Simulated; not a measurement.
Bond length: PBE against PBE0 for 7 species with Al–H bonds (Å; each level at its own relaxed geometries; where no basis is named, def2-TZVP; DFT functionals carry a dispersion term only where D3 is named).

```csv
species,quantity,PBE,PBE0,PBE − PBE0
"Al2H2O2, [O]1[AlH][O][AlH]1 (D2h), singlet",mean Al–H bond,1.576,1.566,+0.010
"Al2(mu-Cl)2H4, singlet",mean Al–H bond,1.583,1.573,+0.010
"Al2(mu-H)2F4, singlet",mean Al–H bond,1.742,1.730,+0.012
"Al2(mu-OMe)2H4, singlet",mean Al–H bond,1.598,1.589,+0.009
"Al2(mu-Me)2H4, singlet",mean Al–H bond,1.593,1.584,+0.009
"Al(Me)2H (SMILES [CH3][AlH][CH3]), singlet",mean Al–H bond,1.605,1.595,+0.010
"Al2(mu-OH)2H4, singlet",mean Al–H bond,1.595,1.586,+0.009
```

Over these rows PBE lies above PBE0 in 7 and below it in 0. Mean signed difference +0.010 Å (median +0.010), mean absolute 0.010 Å. Range: +0.009 (Al2(mu-OMe)2H4, singlet) to +0.012 (Al2(mu-H)2F4, singlet); nearest: Al2(mu-OMe)2H4, singlet; Al2(mu-Me)2H4, singlet; Al2(mu-OH)2H4, singlet.

PBE0 is itself an approximate functional, so these are differences between two approximations. How the rows were picked: each rests on the lowest structure that PBE0 found for a species, here main-group singlets alone whose bonds of this kind lie within 0.06 Å of each other, and only if it has the bonds drawn (isomer and cluster sets apart). 7 such values of this class stand on points that pass the checks (modes over 15 cm⁻¹, clear bonding, no singlet with degenerate open orbitals and, where defined, T1 under 0.022 for singlets or 0.03 for open shells and <S²> within 0.1 of the pure value); species with a large T1 in CCSD(T) are not taken. For 7 of them PBE reaches like points (same bonds, angles within 12°, torsions within 30°, angle sums at three-coordinate atoms within 8°) that pass too. All of them are shown. Differences are taken before rounding.
